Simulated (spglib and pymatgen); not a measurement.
Simulated powder pattern, Fe Kα, λ = 1.93735 Å (kinematic, ideal powder, no thermal factors, no anomalous dispersion; the 14 strongest lines at most, above 1 %, up to 2θ = 90°):

```json
[
 {"2θ (°)": "20.59", "I/Imax (%)": "14"},
 {"2θ (°)": "33.94", "I/Imax (%)": "30"},
 {"2θ (°)": "40.03", "I/Imax (%)": "100"},
 {"2θ (°)": "48.76", "I/Imax (%)": "45"},
 {"2θ (°)": "60.73", "I/Imax (%)": "10"},
 {"2θ (°)": "64.85", "I/Imax (%)": "42"},
 {"2θ (°)": "71.43", "I/Imax (%)": "78"},
 {"2θ (°)": "75.25", "I/Imax (%)": "2.2"},
 {"2θ (°)": "81.48", "I/Imax (%)": "4.1"},
 {"2θ (°)": "85.17", "I/Imax (%)": "12"}
]
```

**Question.** Which structure gives this pattern?
A. SnS2, P-3m1 (No. 164), a = b = 3.6743 Å, c = 6.2288 Å, α = β = 90.00°, γ = 120.00°
B. Si2Ni, Fm-3m (No. 225), a = b = c = 5.3863 Å, α = β = γ = 90.00°
C. TaS2, R3m, hexagonal axes (No. 160), a = b = 3.3376 Å, c = 18.9852 Å, α = β = 90.00°, γ = 120.00°
D. Ni3S4, Fd-3m, origin choice 1 (No. 227), a = b = c = 9.3873 Å, α = β = γ = 90.00°

**Answer.** D, Ni3S4, Fd-3m, origin choice 1 (No. 227), a = b = c = 9.3873 Å, α = β = γ = 90.00°

Other candidates: Si2Ni, DFT-relaxed, Materials Project mp-2291; SnS2, DFT-relaxed, Materials Project mp-1170; TaS2, DFT-relaxed, Materials Project mp-10014.

Structure: Materials Project mp-1050, relaxed with DFT. By spglib and pymatgen, symprec 0.01 Å.
